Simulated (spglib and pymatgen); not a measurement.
**Cs₈Ga₁₁Cl: a form to analyse**

An unreduced description of a crystal follows.

```
CELL_PARAMETERS angstrom
      7.29599     7.07722    -0.21327
    -10.54391     3.13504   -14.34277
     15.13350   -14.18785    46.90465
ATOMIC_POSITIONS crystal
  Cl 0.66325 0.45856 0.02025
  Cl 0.66325 0.45856 0.52025
  Cs 0.87400 0.31779 0.32928
  Cs 0.66325 0.45856 0.09479
  Cs 0.10098 0.54477 0.85970
  Cs 0.31173 0.31779 0.82928
  Cs 0.22552 0.37235 0.18080
  Cs 0.66325 0.45856 0.59479
  Cs 0.45250 0.59933 0.71122
  Cs 0.66325 0.45856 0.94571
  Cs 0.45250 0.68554 0.61853
  Cs 0.01477 0.59933 0.21122
  Cs 0.31173 0.54477 0.35970
  Cs 0.22552 0.23158 0.92197
  Cs 0.01477 0.37235 0.68080
  Cs 0.10098 0.68554 0.11853
  Cs 0.87400 0.23158 0.42197
  Cs 0.66325 0.45856 0.44571
  Ga 0.41022 0.70227 0.49106
  Ga 0.91348 0.45576 0.29641
  Ga 0.66325 0.45856 0.22590
  Ga 0.47548 0.45856 0.27025
  Ga 0.15999 0.70227 0.99106
  Ga 0.03879 0.02187 0.45802
  Ga 0.66325 0.45856 0.81461
  Ga 0.41302 0.46136 0.74409
  Ga 0.28771 0.89525 0.58248
  Ga 0.66325 0.45856 0.31461
  Ga 0.41022 0.45576 0.79641
  Ga 0.66325 0.45856 0.72590
  Ga 0.91628 0.21485 0.54944
  Ga 0.47548 0.89525 0.08248
  Ga 0.16651 0.21485 0.04944
  Ga 0.41302 0.70507 0.54618
  Ga 0.85102 0.02187 0.95802
  Ga 0.16651 0.21205 0.99432
  Ga 0.15999 0.70507 0.04618
  Ga 0.85102 0.45856 0.77025
  Ga 0.91628 0.46136 0.24409
  Ga 0.91348 0.21205 0.49432
```

Problem. Find the space group, the conventional cell and the occupied Wyckoff positions.

Solution. Trigonal, point group -3m, Pearson symbol hR40; the primitive cell holds 40 atoms. Sites, in one of the equivalent choices of origin:

Space group R-3c, hexagonal axes (No. 167); a = b = 10.1668 Å, c = 51.2871 Å, α = β = 90.00°, γ = 120.00°

```
atom  site  symmetry       x       y       z
----  ----  --------  ------  ------  ------
Cs     36f         1  0.0757  0.3621  0.0226
Cs     12c        3.  0.0000  0.0000  0.0745
Ga     18e        .2  0.1878  0.1878  0.2500
Ga     12c        3.  0.0000  0.0000  0.2056
Ga     36f         1  0.0009  0.2521  0.2229
Cl      6b       -3.  0.0000  0.0000  0.0000
```

The structure is the DFT-relaxed one (GGA, GGA+U or r2SCAN) of Materials Project entry mp-1202213. Worked out with spglib and pymatgen to 0.01 Å.
